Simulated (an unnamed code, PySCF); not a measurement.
C3H6O2Si, SMILES C[C@@H]1C(=O)[SiH2]O1. Atoms are numbered in the order given.

```xyz
12

C      2.1395    -0.0549    -0.0469
C      0.7418    -0.6421    -0.0714
O      0.0835    -0.5814     1.2124
Si    -1.2935     0.3149     0.7841
C     -0.2840     0.1899    -0.8957
O     -0.2483     0.5195    -2.0441
H      2.5741    -0.0899    -1.0578
H      2.1150     0.9932     0.2903
H      2.7822    -0.6252     0.6403
H      0.7622    -1.6860    -0.4402
H     -2.5778    -0.4309     0.9065
H     -1.4162     1.6237     1.4857
```

Coordinates come from a B3LYP-D3(BJ)/def2-SVP optimisation. The structure was generated by enumeration; whether it is a known compound was not checked.

Two levels are set side by side: PBE-D3(BJ)/def2-SVP (unnamed code) and B3LYP-D3(BJ)/def2-SVP (unnamed code). Each level has its own optimised geometry; the coordinates shown are those of the second. Frequencies come from the Hessian of PySCF at each geometry. Differences are taken from unrounded values.

```csv
quantity,B3LYP-D3(BJ),PBE-D3(BJ),PBE-D3(BJ) minus B3LYP-D3(BJ)
mean bond length (Å),1.397,1.406,0.009
bond C1–C2 (Å),1.516,1.519,0.003
bond C2–O3 (Å),1.444,1.448,0.004
bond C2–C5 (Å),1.557,1.559,0.002
bond O3–Si4 (Å),1.698,1.714,0.016
bond Si4–C5 (Å),1.964,1.978,0.014
bond C5–O6 (Å),1.195,1.204,0.008
bond C1–H7 (Å),1.101,1.108,0.007
bond C1–H8 (Å),1.101,1.109,0.007
bond C1–H9 (Å),1.100,1.108,0.007
bond C2–H10 (Å),1.107,1.117,0.010
bond Si4–H11 (Å),1.490,1.506,0.016
bond Si4–H12 (Å),1.490,1.506,0.016
highest harmonic wavenumber (cm⁻¹),3134,3082,-52
mean harmonic wavenumber (cm⁻¹),1242,1202,-40
zero-point energy (kcal/mol),53.27,51.57,-1.70
```

Exact exchange shortens and stiffens bonds; PBE has none. Differences between two approximate levels are no errors against the true value.
